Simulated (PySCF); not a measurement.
Gas-phase reaction: 2 vinylsilane + CHCl + 3 Cl ⇌ 2 CH3SiHCl2 + C3H5 (allyl)

Method: PySCF energies (xtb for GFN2) plus ideal-gas RRHO corrections (1 bar). S°(298 K) at PBE0/def2-TZVP differs from the NASA 1993 table for C3H5 (allyl) (-17 J/mol/K); whether the harmonic model or the table's entry is off was not settled. † marks an energy on the PBE0/def2-TZVP geometry and frequencies; other levels use their own. CCSD(T) freezes the core. Open shells (unrestricted): Cl (multiplicity 2, electronic degeneracy 6), C3H5 (allyl) (multiplicity 2); the rest are closed-shell singlets. GFN2 has no spin-polarisation term. Spin-orbit splitting is ignored; it lowers the true energy and changes the entropy of Cl. CCSD(T) isn't extrapolated to the basis-set limit; its ΔH°(298 K) is -1365.0 kJ in def2-SVP and -1437.5 kJ in def2-TZVPP. The harmonic model lacks anharmonicity and excited electronic states, which grow with temperature; levels with a mode under 35 cm⁻¹ are left out. Internal rotation in vinylsilane, CH3SiHCl2 is treated as a harmonic vibration of one conformer, which makes the entropy rough. Warning, large T1 diagnostic: CHCl (CCSD(T)/def2-SVP†, CCSD(T)/def2-TZVPP†). Warning, spin contamination: C3H5 (allyl) (CCSD(T)/def2-SVP†, CCSD(T)/def2-TZVPP†, HF/def2-TZVP†).

ΔH° and ΔS° at 298 K: BLYP/def2-TZVP† -1385 kJ, -395 J/K; CCSD(T)/def2-SVP† -1365 kJ, -395 J/K; CCSD(T)/def2-TZVPP† -1438 kJ, -395 J/K; GFN2-xTB -1310 kJ, -389 J/K; HF/def2-TZVP† -1266 kJ, -395 J/K; PBE/def2-TZVP† -1503 kJ, -395 J/K.

Problem. With the heat capacities included, give log10 K (1 bar) at 600, 800, 1000, 1200, 1600 K from BLYP/def2-TZVP†, CCSD(T)/def2-SVP†, CCSD(T)/def2-TZVPP†, GFN2-xTB, HF/def2-TZVP†, PBE/def2-TZVP†.

Solution. 
```json
[
 {"T (K)": "600", "BLYP/def2-TZVP†": "99.9", "CCSD(T)/def2-SVP†": "98.1", "CCSD(T)/def2-TZVPP†": "104.4", "GFN2-xTB": "93.7", "HF/def2-TZVP†": "89.5", "PBE/def2-TZVP†": "110.2"},
 {"T (K)": "800", "BLYP/def2-TZVP†": "69.7", "CCSD(T)/def2-SVP†": "68.4", "CCSD(T)/def2-TZVPP†": "73.1", "GFN2-xTB": "65.1", "HF/def2-TZVP†": "61.9", "PBE/def2-TZVP†": "77.4"},
 {"T (K)": "1000", "BLYP/def2-TZVP†": "51.6", "CCSD(T)/def2-SVP†": "50.5", "CCSD(T)/def2-TZVPP†": "54.3", "GFN2-xTB": "47.9", "HF/def2-TZVP†": "45.4", "PBE/def2-TZVP†": "57.8"},
 {"T (K)": "1200", "BLYP/def2-TZVP†": "39.5", "CCSD(T)/def2-SVP†": "38.6", "CCSD(T)/def2-TZVPP†": "41.8", "GFN2-xTB": "36.5", "HF/def2-TZVP†": "34.3", "PBE/def2-TZVP†": "44.6"},
 {"T (K)": "1600", "BLYP/def2-TZVP†": "24.4", "CCSD(T)/def2-SVP†": "23.7", "CCSD(T)/def2-TZVPP†": "26.1", "GFN2-xTB": "22.2", "HF/def2-TZVP†": "20.5", "PBE/def2-TZVP†": "28.3"}
]
```
